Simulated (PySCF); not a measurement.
Gas-phase reaction: 2 SnH2 + 2 H + F2 = 2 SnH3F

Energies from PySCF, thermal terms from the rigid-rotor harmonic-oscillator model, ideal gas at 1 bar. † marks an energy on the PBE0/def2-TZVP geometry and frequencies. CCSD(T) freezes the core. Open shells (unrestricted): H (multiplicity 2); the rest are closed-shell singlets. B3LYP is the form with VWN-RPA correlation. Sn: scalar-relativistic def2 core potential, no spin-orbit coupling. SnH2, SnH3F: computed as isolated molecules; such fragments, hydroxides, amides, oligomers or adducts are transient or little studied in the gas. CCSD(T) isn't extrapolated to the basis-set limit; its ΔH°(298 K) is -1169.0 kJ in def2-SVP and -1222.9 kJ in def2-TZVPP. The harmonic model lacks anharmonicity and excited electronic states, which grow with temperature; levels with a mode under 35 cm⁻¹ are left out.

ΔH° and ΔS° at 298 K: B3LYP/def2-TZVP† -1190 kJ, -361 J/K; BLYP/def2-TZVP† -1141 kJ, -361 J/K; CCSD(T)/def2-TZVPP† -1223 kJ, -361 J/K.

### Question
With the heat capacities included, give log10 K (1 bar) at 500, 1000, 1400, 1600, 2000 K from B3LYP/def2-TZVP†, BLYP/def2-TZVP†, CCSD(T)/def2-TZVPP†.

### Answer
```json
[
 {"T (K)": "500", "B3LYP/def2-TZVP†": "105.3", "BLYP/def2-TZVP†": "100.2", "CCSD(T)/def2-TZVPP†": "108.8"},
 {"T (K)": "1000", "B3LYP/def2-TZVP†": "42.9", "BLYP/def2-TZVP†": "40.4", "CCSD(T)/def2-TZVPP†": "44.7"},
 {"T (K)": "1400", "B3LYP/def2-TZVP†": "25.2", "BLYP/def2-TZVP†": "23.3", "CCSD(T)/def2-TZVPP†": "26.4"},
 {"T (K)": "1600", "B3LYP/def2-TZVP†": "19.6", "BLYP/def2-TZVP†": "18.0", "CCSD(T)/def2-TZVPP†": "20.7"},
 {"T (K)": "2000", "B3LYP/def2-TZVP†": "11.9", "BLYP/def2-TZVP†": "10.6", "CCSD(T)/def2-TZVPP†": "12.8"}
]
```
